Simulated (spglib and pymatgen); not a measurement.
## MgPt: one structure

An unreduced description of a crystal follows.

```yaml
crystal:
  lattice:
    - [-1.79938, 4.90018, -4.85789]
    - [-4.26324, 2.38569, -1.24803]
    - [1.08560, 3.66198, 3.29175]
  atoms:
    - { symbol: Mg, position: [0.22147, 0.16445, 0.03595] }
    - { symbol: Mg, position: [0.91005, 0.28729, 0.53595] }
    - { symbol: Mg, position: [0.72147, 0.97587, 0.84737] }
    - { symbol: Mg, position: [0.41005, 0.47587, 0.34737] }
    - { symbol: Pt, position: [0.41913, 0.97587, 0.54503] }
    - { symbol: Pt, position: [0.91913, 0.76913, 0.33829] }
    - { symbol: Pt, position: [0.71239, 0.47587, 0.04503] }
    - { symbol: Pt, position: [0.21239, 0.68261, 0.83829] }
```

Question: Find the space group, the conventional cell and the occupied Wyckoff positions.

Answer: Cubic, point group 23, Pearson symbol cP8; the primitive cell holds 8 atoms. Sites, in one of the equivalent choices of origin:

Space group P2₁3 (No. 198); a = b = c = 5.0423 Å, α = β = γ = 90.00°

```json
[
 {"atom": "Mg", "site": "4a", "symmetry": ".3.", "x": "0.8443", "y": "0.8443", "z": "0.8443"},
 {"atom": "Pt", "site": "4a", "symmetry": ".3.", "x": "0.1466", "y": "0.1466", "z": "0.1466"}
]
```

Structure: Materials Project mp-12651, relaxed with DFT. (spglib and pymatgen; tolerance 0.01 Å.)
